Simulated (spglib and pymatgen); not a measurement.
Space group R-3m, hexagonal axes (No. 166); a = b = 6.1324 Å, c = 15.7056 Å, α = β = 90.00°, γ = 120.00°

```
atom  site  symmetry       x       y       z
----  ----  --------  ------  ------  ------
Ca      6c        3m  0.0000  0.0000  0.1245
Mg      9e      .2/m  0.0000  0.5000  0.0000
Mg      3b       -3m  0.0000  0.0000  0.5000
```

All Mg atoms are moved by 0.15 Å along [111], the rest is kept.

What space group results, and how do the sites split?

Triclinic, point group 1 (order 1, from 12), Pearson symbol aP6. Sites in one of the equivalent settings:

Space group P1 (No. 1); a = 6.132 Å, b = 6.132 Å, c = 6.320 Å, α = 60.98°, β = 60.98°, γ = 60.00°

| atom | site | symmetry | x | y | z |
|---|---|---|---|---|---|
| Ca | 1a | 1 | 0.1245 | 0.1245 | 0.6266 |
| Ca | 1a | 1 | 0.8755 | 0.8755 | 0.3734 |
| Mg | 1a | 1 | 0.0178 | 0.5000 | 0.9733 |
| Mg | 1a | 1 | 0.5178 | 0.5000 | 0.9733 |
| Mg | 1a | 1 | 0.5178 | 0.0000 | 0.9733 |
| Mg | 1a | 1 | 0.5178 | 0.5000 | 0.4733 |

The structure is the DFT-relaxed one (GGA, GGA+U or r2SCAN) of Materials Project entry mp-1039529. (spglib and pymatgen; tolerance 0.01 Å.)
